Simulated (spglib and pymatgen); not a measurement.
# Eu2H3Cl structure problem

This cell was written in a non-standard basis with a shifted origin.

```
Eu2H3Cl
1.0
    6.04769    -3.49163     0.00000
    2.01590     3.49163    -6.75503
    0.00000     0.00000     6.75503
Cl Eu H
2 4 6
Direct
  0.92419   0.75131   0.04362
  0.42419   0.25131   0.54362
  0.59086   0.75131   0.74432
  0.09086   0.25131   0.24432
  0.25753   0.75131   0.34292
  0.75753   0.25131   0.84292
  0.25753   0.75131   0.69740
  0.59086   0.75131   0.38984
  0.75753   0.25131   0.19740
  0.09086   0.25131   0.88984
  0.42419   0.25131   0.04362
  0.92419   0.75131   0.54362
```

Q: Find the space group, the conventional cell and the occupied Wyckoff positions.

A: Trigonal, point group -3m, Pearson symbol hP6; the primitive cell holds 6 atoms. Sites, in one of the equivalent choices of origin:

Space group P-3m1 (No. 164); a = b = 4.032 Å, c = 6.755 Å, α = β = 90.00°, γ = 120.00°

```
atom  site  symmetry       x       y       z
----  ----  --------  ------  ------  ------
Eu      2d       3m.  0.3333  0.6667  0.2993
H       2d       3m.  0.6667  0.3333  0.3462
H       1b      -3m.  0.0000  0.0000  0.5000
Cl      1a      -3m.  0.0000  0.0000  0.0000
```

Coordinates from mp-1018693 of the Materials Project (computed, not measured). (spglib and pymatgen; tolerance 0.01 Å.)
